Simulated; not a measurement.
CCl₂F₂, charge -1, doublet, at the geometry of the source list (a state made from the parent by changing its charge; the spin is typed, not shown lowest) (a gas-phase anion, which may not be bound at this level); R2SCAN/STO-3G.

Here is a job for the program.
Input for the program:
```yaml
crystal:
  periodic: [false, false, false]
  atoms:
    - {symbol: F, position_ang: [-0.06370000, -0.92590000, -1.02210000]}
    - {symbol: C, position_ang: [-0.00730000, -0.08000000, 0.00410000]}
    - {symbol: F, position_ang: [-0.09460000, -0.81350000, 1.11140000]}
    - {symbol: Cl, position_ang: [-1.37300000, 1.04080000, -0.07470000]}
    - {symbol: Cl, position_ang: [1.53870000, 0.77860000, -0.01870000]}
basis:
  gaussian:
    orbitals: STO-3G
    symmetry_tolerance_ang: 0.01
hamiltonian:
  xc: r2scan
total_charge: -1
magnetization: {spin_polarized: true, initial_magnetization: 1}
```

Output, abridged:

```
Functional definition: r2SCAN
419 factors; integrals over basis functions are off by at most 2.6e-5 eV
mean field evaluation 1: about -31141.4190 eV, gradient 1.4e1 eV
mean field evaluation 2: about -31141.8437 eV, gradient 1.5e1 eV
mean field evaluation 4: about -31143.5136 eV, gradient 6.3e-1 eV
mean field evaluation 8: about -31143.4622 eV, gradient 1.1e-3 eV
mean field -31143.46216385 eV, -1144.5011247248 hartree, gradient 1.5e-5 eV, S^2 0.751778; 0 other end points of the search recorded, 0 dependent functions left out
reference -31143.46216653 eV, -1144.5011248232 hartree; 30, 29 occupied and 3, 4 virtual orbitals, 419 factors
Total energy: -31143.46216653 eV, -1144.5011248232 hartree
```
